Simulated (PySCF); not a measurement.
Gas-phase reaction: GeO2 + GeH3Cl + 3 HCl = 2 OH + 2 GeH2Cl2

Energies from PySCF, thermal terms from the rigid-rotor harmonic-oscillator model, ideal gas at 1 bar. † marks an energy on the PBE0/def2-TZVP geometry and frequencies; other levels use their own. CCSD(T) freezes the core. Open shells (unrestricted): OH (multiplicity 2); the rest are closed-shell singlets. Spin-orbit splitting is ignored; it lowers the true energy and changes the entropy of OH. Ge: all electrons, no relativistic terms. GeO2: computed as isolated molecules; such fragments, hydroxides, amides, oligomers or adducts are transient or little studied in the gas. CCSD(T) isn't extrapolated to the basis-set limit. Warning, large T1 diagnostic: GeO2 (CCSD(T)/def2-TZVPP†).

BLYP/def2-TZVP† gives ΔH°(298 K) = 136 kJ.

Task: What do M06-2X/def2-TZVP†, PBE/def2-SVP, CCSD(T)/def2-TZVPP† give?

Result: M06-2X/def2-TZVP†: 16 kJ; PBE/def2-SVP: 101 kJ; CCSD(T)/def2-TZVPP†: 60 kJ. For scale, ΔH°(298 K) is 136 kJ at this level, 33 kJ at ωB97M-V/def2-TZVP†, and runs from -277 to 334 kJ over the 20 levels computed.
